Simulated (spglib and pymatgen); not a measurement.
This cell was written in a non-standard basis with a shifted origin.

```
HfTl8(MoO4)6
1.0
    5.09301    -9.61940     0.00000
    7.63030     0.00000     7.58632
    0.00000   -19.23879     0.00000
Hf Mo O Tl
1 6 24 8
Direct
  0.45322   0.36028   0.28396
  0.83262   0.06858   0.93646
  0.07382   0.65198   0.31586
  0.80182   0.57348   0.10966
  0.83262   0.06858   0.25206
  0.07382   0.65198   0.63146
  0.10462   0.14708   0.45826
  0.81122   0.39618   0.10496
  0.10022   0.55258   0.38516
  0.10022   0.55258   0.53576
  0.96882   0.58948   0.29626
  0.09522   0.32438   0.46296
  0.74782   0.88588   0.78686
  0.02822   0.56068   0.92186
  0.38782   0.15288   0.14136
  0.87822   0.15988   0.49686
  0.87822   0.15988   0.64606
  0.80622   0.16798   0.03216
  0.80622   0.16798   0.18276
  0.51862   0.56768   0.42656
  0.15862   0.83468   0.78106
  0.74782   0.88588   0.48646
  0.51862   0.56768   0.07596
  0.32242   0.77518   0.34936
  0.93762   0.13108   0.27166
  0.38782   0.15288   0.49196
  0.93762   0.13108   0.81186
  0.15862   0.83468   0.08146
  0.96882   0.58948   0.75606
  0.58402   0.94538   0.21856
  0.02822   0.56068   0.07106
  0.30562   0.71918   0.85776
  0.45322   0.86028   0.11756
  0.27982   0.25718   0.69676
  0.45322   0.86028   0.45036
  0.62662   0.46338   0.87116
  0.62662   0.46338   0.52336
  0.60082   0.00138   0.71016
  0.27982   0.25718   0.04456
```

**Question.** What is the symmetry of this crystal? Give space group, standard cell and sites.

**Answer.** Monoclinic, point group 2/m, Pearson symbol mS78; the primitive cell holds 39 atoms. Sites, in one of the equivalent choices of origin:

Space group C2/m (No. 12); a = 10.1860 Å, b = 19.2388 Å, c = 8.0052 Å, α = 90.00°, β = 108.62°, γ = 90.00°

```
atom  site  symmetry       x       y       z
----  ----  --------  ------  ------  ------
Hf      2a       2/m  0.0000  0.0000  0.0000
Tl      4i         m  0.2149  0.0000  0.6411
Tl      8j         1  0.1898  0.3261  0.1031
Tl      4h         2  0.5000  0.1664  0.5000
Mo      8j         1  0.1020  0.1578  0.2917
Mo      4i         m  0.3875  0.0000  0.2132
O       8j         1  0.0158  0.0753  0.1923
O       8j         1  0.2401  0.1753  0.2074
O       8j         1  0.4870  0.2701  0.2292
O       8j         1  0.1729  0.1502  0.5256
O       8j         1  0.4879  0.0746  0.2004
O       4i         m  0.2149  0.0000  0.0359
O       4i         m  0.3495  0.0000  0.4149
```

Coordinates from mp-645513 of the Materials Project (computed, not measured). Analysis: spglib and pymatgen, 0.01 Å.
